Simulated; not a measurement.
# Variants of one calculation on SbRh (P1, 8 atoms in the cell)

```yaml
crystal:
  lattice:
    - [6.00436, 0.00000, 0.00000]
    - [0.00000, 3.88337, 0.00000]
    - [0.00000, 0.00000, 6.39800]
  atoms:
    - { symbol: Sb, position: [0.79871, 0.75330, 0.58065] }
    - { symbol: Sb, position: [0.18868, 0.27673, 0.41162] }
    - { symbol: Sb, position: [0.70154, 0.22737, 0.09615] }
    - { symbol: Sb, position: [0.31077, 0.74798, 0.88885] }
    - { symbol: Rh, position: [0.00201, 0.76160, 0.20468] }
    - { symbol: Rh, position: [0.00609, 0.23737, 0.80427] }
    - { symbol: Rh, position: [0.49878, 0.24533, 0.70101] }
    - { symbol: Rh, position: [0.49342, 0.75033, 0.31276] }
```

Base run A: PBEsol, default PAW files made with PBE, self-consistent single point.

Its settings: basis.ecutwfc = 420 eV; kpoints.mp_grid.grid = 4 5 3; hamiltonian.xc = pbesol; hamiltonian.pseudopotentials = {kind: paw} (the program's default PAW files); scf.occupations.method = cold; scf.occupations.width = 0.272 eV.

The starting cell comes from a database of computed structures (which also holds hypothetical and non-ambient phases and stackings), without a prior relaxation at this level. Its atoms were displaced at random from the sites of space group no. 62. Spin polarisation is off. In the base run, forces exceed 1 eV/Å. The program's pressure includes its estimate of the finite-basis (Pulay) stress.

ΔF is the free energy per atom less that of run A. A dash stands where there is no value to compare (another energy zero or no entropy term, no result, no spin, no clean gap, or a mesh too coarse for one). Absolute energies have different zeros for different potentials, functionals, Hubbard and dispersion terms and are not compared across them.

Run A gave: pressure (GPa) -1.73; largest force (eV/Å) 1.780; k-points 31; rough core time (s) 20.

Runs:
- B: kpoints.mp_grid.grid: 4 5 3 → 3 4 3
- C: hamiltonian.pseudopotentials: {kind: paw} (the program's default PAW files) → {kind: paw_fr}; magnetization.noncollinear: default → true; magnetization.spin_orbit: default → false
- D: hamiltonian.dispersion: default → d3bj [PBEsol-D3BJ]
- E: kpoints.mp_grid.grid: 4 5 3 → 3 5 3
- F: scf.mixing.algorithm: default (the program chose MSR1) → broyden; scf.mixing.beta: default → 1
- G: scf.mixing.preconditioner: default (the program chose Kerker) → kerker; scf.mixing.q_tf: default → 3
- H: scf.mixing.algorithm: default (the program chose MSR1) → anderson; scf.mixing.ndim: default → 3

### Question
What does run D change against A?

### Answer
The pressure goes from -1.73 to -6.83 GPa and the largest force moves little (1.780 to 1.779 eV/Å).

```json
[
 {"run": "A", "ΔF (meV/atom)": "0.00", "pressure (GPa)": "-1.73", "largest force (eV/Å)": "1.780", "k-points": "31", "rough core time (s)": "20"},
 {"run": "B", "ΔF (meV/atom)": "9.3", "pressure (GPa)": "-1.73", "largest force (eV/Å)": "1.767", "k-points": "19", "rough core time (s)": "20"},
 {"run": "C", "ΔF (meV/atom)": "–", "pressure (GPa)": "-1.73", "largest force (eV/Å)": "1.780", "k-points": "31", "rough core time (s)": "100"},
 {"run": "D", "ΔF (meV/atom)": "–", "pressure (GPa)": "-6.83", "largest force (eV/Å)": "1.779", "k-points": "31", "rough core time (s)": "20"},
 {"run": "E", "ΔF (meV/atom)": "-0.24", "pressure (GPa)": "-1.69", "largest force (eV/Å)": "1.794", "k-points": "23", "rough core time (s)": "20"},
 {"run": "F", "ΔF (meV/atom)": "0.00", "pressure (GPa)": "-1.73", "largest force (eV/Å)": "1.780", "k-points": "31", "rough core time (s)": "30"},
 {"run": "G", "ΔF (meV/atom)": "0.00", "pressure (GPa)": "-1.73", "largest force (eV/Å)": "1.780", "k-points": "31", "rough core time (s)": "30"},
 {"run": "H", "ΔF (meV/atom)": "0.00", "pressure (GPa)": "-1.73", "largest force (eV/Å)": "1.780", "k-points": "31", "rough core time (s)": "30"}
]
```

Keys are those of the program.
